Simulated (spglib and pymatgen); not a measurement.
## Nb₂TlPS₁₀ in Pc

```cif
data_Nb4P2S20Tl2
_chemical_formula_sum 'Nb4 Tl2 P2 S20'
_space_group_name_H-M_alt 'Pc'
_space_group_IT_number 7
_space_group_name_Hall 'P -2yc'
_cell_length_a 7.25842
_cell_length_b 7.74367
_cell_length_c 13.18584
_cell_angle_alpha 90.000
_cell_angle_beta 106.803
_cell_angle_gamma 90.000
loop_
_space_group_symop_operation_xyz
  'x, y, z'
  'x, -y, z+1/2'
loop_
_atom_site_label
_atom_site_type_symbol
_atom_site_symmetry_multiplicity
_atom_site_Wyckoff_symbol
_atom_site_fract_x
_atom_site_fract_y
_atom_site_fract_z
_atom_site_occupancy
Nb1 Nb 2 a 0.31650 0.44410 0.15900 1
Nb2 Nb 2 a 0.32310 0.56210 0.37020 1
Tl1 Tl 2 a 0.73800 0.00720 0.10780 1
P1 P 2 a 0.17220 0.10690 0.99130 1
S1 S 2 a 0.36320 0.10690 0.90100 1
S2 S 2 a 0.06750 0.63890 0.47300 1
S3 S 2 a 0.38460 0.65900 0.02380 1
S4 S 2 a 0.05510 0.39140 0.24870 1
S5 S 2 a 0.57550 0.37630 0.32530 1
S6 S 2 a 0.06870 0.63910 0.19730 1
S7 S 2 a 0.31580 0.10600 0.15130 1
S8 S 2 a 0.97390 0.07660 0.44620 1
S9 S 2 a 0.57010 0.45230 0.05430 1
S10 S 2 a 0.57610 0.62730 0.28150 1
```

Task: How many optical modes are there at Γ, of which symmetry, and which show in IR and Raman spectra?

Result: Point group m, 28 atoms in the primitive cell, 84 modes. Γ = 42A' + 42A''. Acoustic: 2A' + A''. IR active: 40A' + 41A''. Raman active: 40A' + 41A''. Silent: none. (Labels as in phonopy's character tables, standard setting.)

Task: State what symmetry allows for the dielectric, piezoelectric and elastic tensors.

Result: 
| Quantity | Value |
|---|---|
| Point group | m |
| Centre of inversion | no |
| Chiral (Sohncke) group | no |
| Spontaneous polarisation | allowed, components x, z |
| Dielectric tensor | 4 independent; non-zero ε11, ε22, ε33, ε13 |
| Piezoelectric tensor | 10 independent; non-zero d11, d12, d13, d15, d24, d26, d31, d32, d33, d35 |
| Elastic tensor | 13 independent; non-zero C11, C12, C13, C15, C22, C23, C25, C33, C35, C44, C46, C55, C66 |

(Cartesian frame: b along y, a along x; Voigt indices.)

Coordinates from mp-560847 of the Materials Project (computed, not measured). (spglib and pymatgen; tolerance 0.01 Å.)
